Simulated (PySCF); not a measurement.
Gas-phase reaction: 3 SnH2 + 4 H + 2 CF4 = 3 SnH2F2 + CH3CHF2

Energies from PySCF (xtb for GFN2), thermal terms from the rigid-rotor harmonic-oscillator model, ideal gas at 1 bar. † marks an energy on the PBE0/def2-TZVP geometry and frequencies; other levels use their own. CCSD(T) freezes the core. Open shells (unrestricted): H (multiplicity 2); the rest are closed-shell singlets. GFN2 has no spin-polarisation term. B3LYP is the form with VWN-RPA correlation. Sn: scalar-relativistic def2 core potential, no spin-orbit coupling. SnH2, SnH2F2: computed as isolated molecules; such fragments, hydroxides, amides, oligomers or adducts are transient or little studied in the gas. CCSD(T) isn't extrapolated to the basis-set limit; its ΔH°(298 K) is -1453.1 kJ in def2-SVP and -1618.3 kJ in def2-TZVPP. The harmonic model lacks anharmonicity and excited electronic states, which grow with temperature; levels with a mode under 35 cm⁻¹ are left out. Internal rotation in CH3CHF2 is treated as a harmonic vibration of one conformer, which makes the entropy rough.

ΔH° and ΔS° at 298 K: B3LYP/def2-TZVP† -1601 kJ, -513 J/K; CCSD(T)/def2-TZVPP† -1618 kJ, -513 J/K; GFN2-xTB -1313 kJ, -478 J/K.

Q: With the heat capacities included, give log10 K (1 bar) at 800, 1200, 1400, 1600, 1800 K from B3LYP/def2-TZVP†, CCSD(T)/def2-TZVPP†, GFN2-xTB.

A: 
```tsv
T (K)	B3LYP/def2-TZVP†	CCSD(T)/def2-TZVPP†	GFN2-xTB
800	77.1	78.3	60.4
1200	42.0	42.8	31.6
1400	32.0	32.6	23.4
1600	24.4	25.0	17.2
1800	18.6	19.1	12.4
```
